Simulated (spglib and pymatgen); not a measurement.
## SbO2F in Cc

```cif
data_F4O8Sb4
_chemical_formula_sum 'Sb4 O8 F4'
_space_group_name_H-M_alt 'Cc'
_space_group_IT_number 9
_space_group_name_Hall 'C -2yc'
_cell_length_a 8.59273
_cell_length_b 5.14501
_cell_length_c 5.46093
_cell_angle_alpha 90.000
_cell_angle_beta 124.465
_cell_angle_gamma 90.000
loop_
_space_group_symop_operation_xyz
  'x, y, z'
  'x, -y, z+1/2'
  'x+1/2, y+1/2, z'
  'x+1/2, -y+1/2, z+1/2'
loop_
_atom_site_label
_atom_site_type_symbol
_atom_site_symmetry_multiplicity
_atom_site_Wyckoff_symbol
_atom_site_fract_x
_atom_site_fract_y
_atom_site_fract_z
_atom_site_occupancy
Sb1 Sb 4 a 0.02950 0.21928 0.84925 1
O1 O 4 a 0.28932 0.11620 0.08629 1
O2 O 4 a 0.46104 0.57939 0.09969 1
F1 F 4 a 0.09893 0.55607 0.10112 1
```

### Question
Do the factor-group analysis of the Γ-point phonons.

### Answer
Point group m, 8 atoms in the primitive cell, 24 modes. Γ = 12A' + 12A''. Acoustic: 2A' + A''. IR active: 10A' + 11A''. Raman active: 10A' + 11A''. Silent: none. (Labels as in phonopy's character tables, standard setting.)

The structure is the DFT-relaxed one (GGA, GGA+U or r2SCAN) of Materials Project entry mp-752561. Analysis: spglib and pymatgen, 0.01 Å.
